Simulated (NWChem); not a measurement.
# C3H6BCl; SMILES C=CB(C)Cl

```xyz
11

B     -0.2155     0.0159    -0.1015
Cl     0.4099     1.6680    -0.2886
C     -1.7694    -0.1644    -0.0608
H     -2.2161     0.2452    -0.9825
H     -2.1923     0.4342     0.7637
H     -2.1068    -1.2038     0.0563
C      0.8406    -1.1164     0.0064
C      0.5146    -2.4111     0.1511
H      1.9052    -0.8558    -0.0365
H      1.2698    -3.2013     0.2262
H     -0.5292    -2.7395     0.2010
```
Atoms are numbered in this order, from 1.

Computed with NWChem. Pople sets run with spherical d functions. STO-3G and 3-21G are far too small for this property and stand as cheap habits. Geometry: optimised at PBE0/def2-SVP. B3LYP is NWChem's, with the RPA form of VWN correlation. Field at 589 nm.

Problem. Among these, which level gives the highest value of “anisotropy (bohr³)”?
A) B3LYP/6-31G*
B) B3LYP/STO-3G
C) B3LYP/def2-SVP
D) B3LYP/def2-SVPD

Solution. A, B3LYP/6-31G*. Values: B3LYP/STO-3G 35.4; B3LYP/def2-SVPD 39.7; B3LYP/def2-SVP 41.4; B3LYP/6-31G* 47.5
